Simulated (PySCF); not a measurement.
Gas-phase reaction: AlCl2NH2 + Al2H6 → AlH3.NH3 + 2 HCl + 2 Al

Computed with PySCF and rigid-rotor harmonic-oscillator thermochemistry at 1 bar. † marks an energy on the PBE0/def2-TZVP geometry and frequencies; other levels use their own. MP2 and CCSD(T) freeze the core. 6-31G* has spherical d functions here. Open shells (unrestricted): Al (multiplicity 2, electronic degeneracy 6); the rest are closed-shell singlets. Spin-orbit splitting is ignored; it lowers the true energy and changes the entropy of Al. B3LYP is the form with VWN-RPA correlation. Adducts (AlH3.NH3) have no counterpoise correction, and HF, PBE, BLYP, B3LYP and PBE0 lack dispersion. AlCl2NH2, Al2H6, AlH3.NH3: computed as isolated molecules; such fragments, hydroxides, amides, oligomers or adducts are transient or little studied in the gas. MP2 isn't extrapolated to the basis-set limit; its ΔH°(298 K) is 813.0 kJ in def2-SVP and 842.7 kJ in def2-TZVPP. CCSD(T) isn't extrapolated to the basis-set limit; its ΔH°(298 K) is 775.6 kJ in def2-SVP and 802.7 kJ in def2-TZVPP. The harmonic model lacks anharmonicity and excited electronic states, which grow with temperature; levels with a mode under 35 cm⁻¹ are left out.

```csv
level,"ΔE electronic, kJ","ΔH°(298 K), kJ","ΔS°(298 K), J/K","ΔG°(1200 K), kJ"
B3LYP/def2-TZVP†,781,793,375,349
CCSD(T)/def2-SVP†,765,776,375,332
CCSD(T)/def2-TZVPP†,792,803,375,359
HF/6-31G*,698,711,380,260
HF/def2-TZVP†,708,719,375,276
M06-2X/def2-TZVP†,834,845,375,402
MP2/def2-SVP†,802,813,375,370
PBE/def2-SVP,794,805,373,365
PBE0/def2-SVP†,803,814,375,371
LDA/def2-TZVP†,868,880,375,436
ωB97M-V/def2-TZVP†,827,839,375,395
```
ΔH° is lowest at HF/6-31G* and highest at LDA/def2-TZVP†. No reference value is set beside these.
